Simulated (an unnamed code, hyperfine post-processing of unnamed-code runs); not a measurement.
# From spin density to shift: 7Li in Li2MnF4

A spin-polarised calculation (DFT, PBEsol+U, plane-wave PAW, default files (PAW set soft_2), collinear spin, scalar-relativistic; the unnamed code) with all Mn moments parallel (S = 2.5 each) puts a spin density ρ↑ − ρ↓ of 0.002641 e/Å³, counted along the moments, at one Li nucleus (7 Mn through links of 89 to 91° (6), 107° (4) and 156° (2)). Take g = 2, spin-only moments and Θ = 0 K (a pure Curie law); γ/2π of 7Li is 16.5483 MHz/T.

**Task.** Find the contact field, the hyperfine constant and the contact shift at 320 K and 270 K, supposing that the crystal is a paramagnet with these local moments at both.

1. A spin density ρ_s carries a moment density μB ρ_s, and the contact field is B_c = (2μ₀/3) μB ρ_s. For 1 e/Å³ that is 7.769 T, so B_c = 0.02052 T.

2. With H = A S·I summed over the ions, A = γB_c/(2πS) = 16.5483 × 0.02052 / 2.5 = 0.136 MHz.

3. In a field B0 the paramagnet reaches only a fraction of saturation, M/M_sat = g μB (S + 1) B0 / [3 k_B (T − Θ)]. At 320 K this is 4.8979e-03 per tesla, or 4.60 % at 9.4 T.

4. The shift is that fraction of B_c over B0, so B0 drops out: δ = 0.02052 × 4.8979e-03 × 10⁶ = 101 ppm at 320 K.

5. At 270 K it scales by (320 − Θ)/(270 − Θ) = 1.185, to 119 ppm.

6. The sign says that the spin at the nucleus is parallel to the Mn moments, as where half-filled orbitals delocalise onto the site. Over this level and the 2 others of the session's ladder with the same moment and an open gap (any hybrids aside), the field runs from 0.0171 to 0.0215 T. Orbital and pseudocontact parts are not included.

Measured cost of this study's runs, whether or not they are used above (unnamed code, Li2MnF4, 14 atoms), all on 4 threads of Arm Neoverse V1, shared host:

| run | level | k-mesh | cutoff | runs | wall time |
| --- | --- | --- | --- | --- | --- |
| relaxation of atoms and fields at the nuclei | PBEsol+U, spin-polarised | 7×7×2 | 420 eV | 1 | 30 s |
| SCF and fields at the nuclei | PBEsol+U, spin-polarised | 8×8×3 | 420 eV | 3 | 21 to 33 s each |
| SCF and fields at the nuclei | LDA+U, spin-polarised | 8×8×3 | 420 eV | 1 | 17 s |
| SCF and fields at the nuclei | B3LYP, spin-polarised | 5×5×2 | 420 eV | 1 | 83 s |
| SCF and fields at the nuclei (altered settings) | PBEsol+U, spin-polarised | 8×8×3 | 80 eV | 1 | 5.3 s |

[Hosts, paths, dates, database ids (printed as entryN), source tags and the programs' standing remarks are cut or masked in the printed files.]
